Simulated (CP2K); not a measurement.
Consider 3-aminofuran at its PBE geometry (Å).

```xyz
11

N     1.8866   -0.0039   -0.0491
C     0.4822   -0.0650   -0.0842
C    -0.4059    0.8065    0.6375
C    -1.6733    0.4781    0.2486
O    -1.6535   -0.5359   -0.6687
C    -0.3200   -0.8662   -0.8603
H     2.2520    0.2607    0.8626
H     2.3398   -0.8558   -0.3696
H    -0.1273    1.5814    1.3442
H    -2.6536    0.8544    0.5159
H    -0.1270   -1.6543   -1.5768
```

Method: CP2K XAS_TDP, all-electron GAPW, PBEh(45%), aug-cc-pVDZ, TDA, GW2X-corrected core level, no relativity.

**Question.** Predict the bright core excitations at the O K edge.

Leading lines: O5 535.23 eV. The leading line of an atom is its first one with 35 % of the strongest within 2.5 eV of its lowest line over the strength cut. Core ionisation energies at this level: O5 539.16 eV.

The first six lines of each atom with a strength over 0.0015:

| atom | energy (eV) | states | strength, one atom | above the computed threshold |
| --- | --- | --- | --- | --- |
| O5 (bonded to 2 C) | 535.23 | 1 | 0.0266 |  |
|  | 537.86 | 1 | 0.0073 |  |
|  | 538.37 | 1 | 0.0024 |  |
|  | 538.44 | 1 | 0.0049 |  |
|  | 538.94 | 1 | 0.0147 |  |
|  | 539.13 | 1 | 0.0168 |  |

Lines are vertical, at one geometry, with no vibrational structure. GW2X ionisation energies and lines can be off by 1 to 2 eV either way, and a good line position may hide errors that cancel. These values hold no scalar relativity, about 0.4 eV for O 1s. Rydberg lines, and the discretised continuum above threshold, depend on the basis and the box.

Run time: 24 s on 2 threads of Arm Neoverse V1, shared host (CP2K, core-level spectrum, PBEh(45%), all-electron, C4H5NO, 11 atoms, basis aug-cc-pVDZ).

[Banner, clock and machine lines of the logs are left out without a mark of their own.]

[Logs are printed without paths, hosts, clocks, repeated set-up lines and the standing remarks that a program may print on its own settings, such as how far it seeks lower states.]

[Hosts, paths, dates, database ids (printed as entryN), source tags and the programs' standing remarks are cut or masked in the printed files.]
